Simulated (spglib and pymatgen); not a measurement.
## Ba2NdNb(CuO4)2 in P4/mmm

```cif
data_Ba2Cu2NbNdO8
_chemical_formula_sum 'Ba2 Nd1 Nb1 Cu2 O8'
_space_group_name_H-M_alt 'P4/mmm'
_space_group_IT_number 123
_space_group_name_Hall '-P 4 2'
_cell_length_a 4.00207
_cell_length_b 4.00207
_cell_length_c 12.19306
_cell_angle_alpha 90.000
_cell_angle_beta 90.000
_cell_angle_gamma 90.000
loop_
_atom_site_label
_atom_site_type_symbol
_atom_site_symmetry_multiplicity
_atom_site_Wyckoff_symbol
_atom_site_fract_x
_atom_site_fract_y
_atom_site_fract_z
_atom_site_occupancy
Ba1 Ba 2 h 0.50000 0.50000 0.19587 1
Nd1 Nd 1 d 0.50000 0.50000 0.50000 1
Nb1 Nb 1 a 0.00000 0.00000 0.00000 1
Cu1 Cu 2 g 0.00000 0.00000 0.36093 1
O1 O 4 i 0.00000 0.50000 0.37540 1
O2 O 2 f 0.00000 0.50000 0.00000 1
O3 O 2 g 0.00000 0.00000 0.16395 1
```

Q: How many optical modes are there at Γ, of which symmetry, and which show in IR and Raman spectra?

A: Point group 4/mmm, 14 atoms in the primitive cell, 42 modes. Γ = 4A1g + B1g + 5Eg + 7A2u + 2B2u + 9Eu. Acoustic: A2u + Eu. IR active: 6A2u + 8Eu. Raman active: 4A1g + B1g + 5Eg. Silent: 2B2u. (Labels as in phonopy's character tables, standard setting.)

Coordinates from mp-10062 of the Materials Project (computed, not measured). Worked out with spglib and pymatgen to 0.01 Å.
